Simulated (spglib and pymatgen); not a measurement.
An unreduced description of a crystal follows.

```xyz
10
Lattice="4.6563 9.3126 4.6563 0.0000 4.6563 4.6563 4.6563 4.6563 9.3126" Properties=species:S:1:pos:R:3 pbc="T T T"
F      4.0515    10.3453     8.4563
F      4.0515     8.3919     6.5029
F      4.0515     7.6423    11.1592
F      4.0515     5.6890     9.2059
F      6.7545    10.3453    11.1592
F      1.3485     5.6890     6.5029
Ti     4.0515    10.3453     6.5029
Tl     4.0515     5.6890     6.5029
Tl     1.7233     3.3608     4.1748
Tl     6.3796    12.6734    13.4874
```

Task: Find the space group, the conventional cell and the occupied Wyckoff positions.

Result: Cubic, point group m-3m, Pearson symbol cF40; the primitive cell holds 10 atoms. Sites, in one of the equivalent choices of origin:

Space group Fm-3m (No. 225); a = b = c = 9.313 Å, α = β = γ = 90.00°

```tsv
atom	site	symmetry	x	y	z
Ti	4a	m-3m	0.0000	0.0000	0.0000
Tl	4b	m-3m	0.5000	0.5000	0.5000
Tl	8c	-43m	0.2500	0.2500	0.2500
F	24e	4m.m	0.0000	0.0000	0.2098
```

The structure is the DFT-relaxed one (GGA, GGA+U or r2SCAN) of Materials Project entry mp-15635. By spglib and pymatgen, symprec 0.01 Å.
